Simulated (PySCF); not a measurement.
Gas-phase reaction: 2 BHCl2 → BH2Cl + BCl2 + Cl

Method: PySCF energies (xtb for GFN2) plus ideal-gas RRHO corrections (1 bar). † marks an energy on the PBE0/def2-TZVP geometry and frequencies; other levels use their own. MP2 and CCSD(T) freeze the core. Open shells (unrestricted): BCl2 (multiplicity 2), Cl (multiplicity 2); the rest are closed-shell singlets. GFN2 has no spin-polarisation term. Spin-orbit splitting is ignored; it lowers the true energy and changes the entropy of Cl. BH2Cl: computed as isolated molecules; such fragments, hydroxides, amides, oligomers or adducts are transient or little studied in the gas. MP2 isn't extrapolated to the basis-set limit. CCSD(T) isn't extrapolated to the basis-set limit.

```tsv
level	ΔH°(298 K), kJ
CCSD(T)/def2-TZVPP†	502
GFN2-xTB	488
HF/def2-TZVP†	(withheld)
MP2/def2-SVP†	512
MP2/def2-TZVPP†	526
PBE/def2-TZVP†	(withheld)
PBE0/def2-SVP†	517
r2SCAN/def2-TZVP†	(withheld)
LDA/def2-TZVP†	(withheld)
```

Problem. Fill in the missing entries.

Solution. 
- HF/def2-TZVP†, ΔH°(298 K), kJ: 383
- PBE/def2-TZVP†, ΔH°(298 K), kJ: 512
- r2SCAN/def2-TZVP†, ΔH°(298 K), kJ: 502
- LDA/def2-TZVP†, ΔH°(298 K), kJ: 584
